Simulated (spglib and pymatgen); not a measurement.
Space group Fm-3m (No. 225); a = 10.6857 Å, b = 10.6857 Å, c = 10.6857 Å, α = 90.00°, β = 90.00°, γ = 90.00°

| atom | site | symmetry | x | y | z |
|---|---|---|---|---|---|
| Ce | 8c | -43m | 0.2500 | 0.2500 | 0.2500 |
| Ni | 4a | m-3m | 0.0000 | 0.0000 | 0.0000 |
| Ni | 32f | .3m | 0.3869 | 0.3869 | 0.3869 |
| Ni | 48h | m.m2 | 0.0000 | 0.1687 | 0.1687 |
| B | 24e | 4m.m | 0.0000 | 0.0000 | 0.2684 |

Q: Describe the stacking of atomic layers parallel to (001) and the surface mesh of an ideal cut.

A: Surface mesh 7.556 Å × 7.556 Å, angle 90.0°, area 57.09 Å². The stacking repeats (up to a lateral shift) every 5.343 Å. Layers (atoms within 0.1 Å grouped), per mesh:

| layer | height (Å) | atoms | gap to next (Å) |
|---|---|---|---|
| 1 | 0.00 | B4 Ni5 | 1.21 |
| 2 | 1.21 | Ni4 | 0.59 |
| 3 | 1.80 | Ni4 | 0.67 |
| 4 | 2.47 | B | 0.20 |
| 5 | 2.67 | Ce2 | 0.20 |
| 6 | 2.87 | B | 0.67 |
| 7 | 3.54 | Ni4 | 0.59 |
| 8 | 4.13 | Ni4 | 1.21 |

Structure: Materials Project mp-541851, relaxed with DFT. Worked out with spglib and pymatgen to 0.01 Å.
